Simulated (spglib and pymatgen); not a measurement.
# Ni2RhS4: one structure

Space group Imma (No. 74); a = 6.713 Å, b = 6.775 Å, c = 9.532 Å, α = 90.00°, β = 90.00°, γ = 90.00°

```json
[
 {"atom": "Ni", "site": "4e", "symmetry": "mm2", "x": "0.0000", "y": "0.7500", "z": "0.1254"},
 {"atom": "Ni", "site": "4c", "symmetry": ".2/m.", "x": "0.2500", "y": "0.2500", "z": "0.2500"},
 {"atom": "Rh", "site": "4b", "symmetry": "2/m..", "x": "0.0000", "y": "0.0000", "z": "0.5000"},
 {"atom": "S", "site": "8i", "symmetry": ".m.", "x": "0.2594", "y": "0.2500", "z": "0.0108"},
 {"atom": "S", "site": "8h", "symmetry": "m..", "x": "0.0000", "y": "0.0161", "z": "0.2530"}
]
```

### Question
Which reflections appear in the electron diffraction pattern down [011]?

### Answer
one of each Friedel pair, out to 0.81 1/Å (kinematic intensities, thin crystal, no double diffraction; above 0.5 % of the strongest):

```tsv
hkl	g (1/Å)	d (Å)	I (%)
0 1 -1	0.181	5.522	3.7
200	0.298	3.357	16
2 1 -1	0.349	2.868	16
2 -1 1	0.349	2.868	16
0 2 -2	0.362	2.761	3.5
2 2 -2	0.469	2.132	1.1
2 -2 2	0.469	2.132	1.1
0 3 -3	0.543	1.841	2.4
400	0.596	1.678	100
4 1 -1	0.623	1.606	0.6
4 -1 1	0.623	1.606	0.6
0 4 -4	0.724	1.381	27
4 3 -3	0.806	1.240	1.4
4 -3 3	0.806	1.240	1.4
```

Structure: Materials Project mp-675691, relaxed with DFT. Analysis: spglib and pymatgen, 0.01 Å.
